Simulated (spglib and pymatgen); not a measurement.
## Tb$_{2}$Co$_{3}$Si$_{5}$ in C2/c

Space group C2/c (No. 15); a = 10.818 Å, b = 11.480 Å, c = 5.527 Å, α = γ = 90.00°, β = 118.69°

```csv
atom,site,symmetry,x,y,z
Tb,8f,1,0.2661,0.1355,0.2631
Co,8f,1,0.0989,0.3621,0.1263
Co,4e,2,0.0000,0.0039,0.2500
Si,4e,2,0.0000,0.2300,0.7500
Si,4e,2,0.0000,0.5114,0.2500
Si,4e,2,0.0000,0.2147,0.2500
Si,8f,1,0.1621,0.0996,0.6642
```

Task: Generate every atomic position in the conventional cell.

Result: 40 atoms, in fractional coordinates:

```
atom       x       y       z
----  ------  ------  ------
Tb    0.2339  0.3645  0.7369
Tb    0.2339  0.6355  0.2369
Tb    0.2661  0.1355  0.2631
Tb    0.2661  0.8645  0.7631
Tb    0.7339  0.1355  0.2369
Tb    0.7339  0.8645  0.7369
Tb    0.7661  0.3645  0.7631
Tb    0.7661  0.6355  0.2631
Co    0.0989  0.3621  0.1263
Co    0.0989  0.6379  0.6263
Co    0.4011  0.1379  0.8737
Co    0.4011  0.8621  0.3737
Co    0.5989  0.1379  0.6263
Co    0.5989  0.8621  0.1263
Co    0.9011  0.3621  0.3737
Co    0.9011  0.6379  0.8737
Co    0.0000  0.0039  0.2500
Co    0.0000  0.9961  0.7500
Co    0.5000  0.4961  0.7500
Co    0.5000  0.5039  0.2500
Si    0.0000  0.2300  0.7500
Si    0.0000  0.7700  0.2500
Si    0.5000  0.2700  0.2500
Si    0.5000  0.7300  0.7500
Si    0.0000  0.4886  0.7500
Si    0.0000  0.5114  0.2500
Si    0.5000  0.0114  0.2500
Si    0.5000  0.9886  0.7500
Si    0.0000  0.2147  0.2500
Si    0.0000  0.7853  0.7500
Si    0.5000  0.2853  0.7500
Si    0.5000  0.7147  0.2500
Si    0.1621  0.0996  0.6642
Si    0.1621  0.9004  0.1642
Si    0.3379  0.4004  0.3358
Si    0.3379  0.5996  0.8358
Si    0.6621  0.4004  0.1642
Si    0.6621  0.5996  0.6642
Si    0.8379  0.0996  0.8358
Si    0.8379  0.9004  0.3358
```

Structure: Materials Project mp-10318, relaxed with DFT. (spglib and pymatgen; tolerance 0.01 Å.)
